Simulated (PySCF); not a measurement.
Gas-phase reaction: 4 SiH₂Cl + SiCl₄ + SiHCl = 3 H₃SiSiCl₃

Method: PySCF energies (xtb for GFN2) plus ideal-gas RRHO corrections (1 bar). † marks an energy on the PBE0/def2-TZVP geometry and frequencies; other levels use their own. MP2 freezes the core. Open shells (unrestricted): SiH₂Cl (multiplicity 2); the rest are closed-shell singlets. GFN2 has no spin-polarisation term. SiH₂Cl, SiHCl, H₃SiSiCl₃: computed as isolated molecules; such fragments, hydroxides, amides, oligomers or adducts are transient or little studied in the gas. MP2 isn't extrapolated to the basis-set limit.

r2SCAN/def2-TZVP† gives ΔH°(298 K) = -826 kJ.

Task: What do M06-2X/def2-TZVP†, MP2/def2-SVP†, GFN2-xTB give?

Result: M06-2X/def2-TZVP†: -813 kJ; MP2/def2-SVP†: -830 kJ; GFN2-xTB: -727 kJ. For scale, ΔH°(298 K) is -826 kJ at this level, -861 kJ at ωB97M-V/def2-TZVP†, and runs from -939 to -639 kJ over the 19 levels computed.
